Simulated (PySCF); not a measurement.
## Exercise with solution: entropy of an ideal gas

C2H6As, SMILES [As](C)C, multiplicity 2.

The structure is a stationary point at PBE-D3(BJ)/def2-SVP. The isomer is the one that the SMILES or the coordinates give; other isomers of the formula were not compared.

PySCF with PBE-D3(BJ)/def2-SVP gives the harmonic wavenumbers 115, 140, 215, 563, 566, 717, 729, 747, 874, 1196, 1214, 1372, 1374, 1385, 1389, 2963, 2964, 3060, 3061, 3089, 3089 cm⁻¹ and the rotational temperatures 0.5205, 0.3219, 0.2101 K. The molar mass is 104.99 g/mol, the symmetry number 2, the spin multiplicity 2.

Problem. Work out the entropy at 298.15 K and 1 atm in the rigid-rotor, harmonic-oscillator model.

Solution. 
Translation (Sackur–Tetrode at 1 atm): S = R[1.5 ln M + 2.5 ln T − 1.16487] = 166.8 J/(mol K).
Rotation: q = (√π/σ) T^1.5/√(θA θB θC) = 24300, S = R[ln q + 3/2] = 96.4 J/(mol K).
Vibration: with u = 1.4388 ν/T, each mode gives R[u/(e^u − 1) − ln(1 − e^−u)]:
| ν (cm⁻¹) | modes | u | S (J/(mol K)) |
|---|---|---|---|
| 115 | 1 | 0.55 | 13.32 |
| 140 | 1 | 0.68 | 11.73 |
| 215 | 1 | 1.04 | 8.37 |
| 563 | 1 | 2.72 | 2.17 |
| 566 | 1 | 2.73 | 2.14 |
| 717 | 1 | 3.46 | 1.20 |
| 729 | 1 | 3.52 | 1.14 |
| 747 | 1 | 3.60 | 1.07 |
| 874 | 1 | 4.22 | 0.65 |
| 1196 | 1 | 5.77 | 0.18 |
| 1214 | 1 | 5.86 | 0.16 |
| 1372 | 1 | 6.62 | 0.08 |
| 1374 | 1 | 6.63 | 0.08 |
| 1385 | 1 | 6.68 | 0.08 |
| 1389 | 1 | 6.70 | 0.08 |
The stiffer modes add less than 0.005 each. Sum 42.5 J/(mol K).
Spin: R ln 2 = 5.8 J/(mol K).
Total 311.4 J/(mol K); the program's own thermochemistry gives 311.5. Translation makes up 54 % and vibration 14 %. Anharmonicity, hindered rotation and orbital degeneracy are left out.
